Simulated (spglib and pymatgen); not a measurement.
An unreduced description of a crystal follows.

```yaml
crystal:
  lattice:
    - [0.00000, 12.77601, 7.22393]
    - [9.27367, 0.00000, 0.00000]
    - [0.00000, 12.77601, 0.00000]
  atoms:
    - { symbol: Cl, position: [0.10844, 0.38293, 0.13227] }
    - { symbol: Cl, position: [0.10844, 0.88293, 0.46227] }
    - { symbol: Cl, position: [0.35239, 0.58547, 0.46367] }
    - { symbol: Cl, position: [0.60844, 0.91857, 0.13227] }
    - { symbol: Cl, position: [0.35835, 0.72093, 0.94873] }
    - { symbol: Cl, position: [0.09374, 0.71972, 0.97524] }
    - { symbol: Cl, position: [0.60844, 0.41857, 0.46227] }
    - { symbol: Cl, position: [0.85239, 0.21603, 0.64297] }
    - { symbol: Cl, position: [0.85239, 0.71603, 0.46367] }
    - { symbol: Cl, position: [0.85835, 0.08057, 0.14599] }
    - { symbol: Cl, position: [0.35239, 0.08547, 0.64297] }
    - { symbol: Cl, position: [0.35835, 0.22093, 0.14599] }
    - { symbol: Cl, position: [0.59374, 0.08178, 0.64870] }
    - { symbol: Cl, position: [0.59374, 0.58178, 0.97524] }
    - { symbol: Cl, position: [0.85835, 0.58057, 0.94873] }
    - { symbol: Cl, position: [0.09374, 0.21972, 0.64870] }
    - { symbol: Rb, position: [0.09836, 0.38656, 0.88017] }
    - { symbol: Rb, position: [0.09836, 0.88656, 0.73453] }
    - { symbol: Rb, position: [0.09809, 0.02613, 0.13905] }
    - { symbol: Rb, position: [0.59809, 0.77537, 0.47619] }
    - { symbol: Rb, position: [0.59836, 0.91494, 0.88017] }
    - { symbol: Rb, position: [0.59809, 0.27537, 0.13905] }
    - { symbol: Rb, position: [0.59836, 0.41494, 0.73453] }
    - { symbol: Rb, position: [0.09809, 0.52613, 0.47619] }
    - { symbol: Zn, position: [0.60221, 0.17664, 0.47577] }
    - { symbol: Zn, position: [0.10221, 0.12486, 0.47577] }
    - { symbol: Zn, position: [0.60221, 0.67664, 0.13123] }
    - { symbol: Zn, position: [0.10221, 0.62486, 0.13123] }
```

Q: What is the symmetry of this crystal? Give space group, standard cell and sites.

A: Orthorhombic, point group mm2, Pearson symbol oP28; the primitive cell holds 28 atoms. Sites, in one of the equivalent choices of origin:

Space group Pna2₁ (No. 33); a = 9.274 Å, b = 12.776 Å, c = 7.224 Å, α = β = γ = 90.00°

| atom | site | symmetry | x | y | z |
|---|---|---|---|---|---|
| Rb | 4a | 1 | 0.1254 | 0.0814 | 0.2458 |
| Rb | 4a | 1 | 0.0142 | 0.3228 | 0.7460 |
| Zn | 4a | 1 | 0.2241 | 0.4223 | 0.2499 |
| Cl | 4a | 1 | 0.1798 | 0.8486 | 0.0060 |
| Cl | 4a | 1 | 0.3153 | 0.3397 | 0.0001 |
| Cl | 4a | 1 | 0.4822 | 0.0850 | 0.2561 |
| Cl | 4a | 1 | 0.1810 | 0.0867 | 0.7414 |

Structure: Materials Project mp-616185, relaxed with DFT. Analysis: spglib and pymatgen, 0.01 Å.
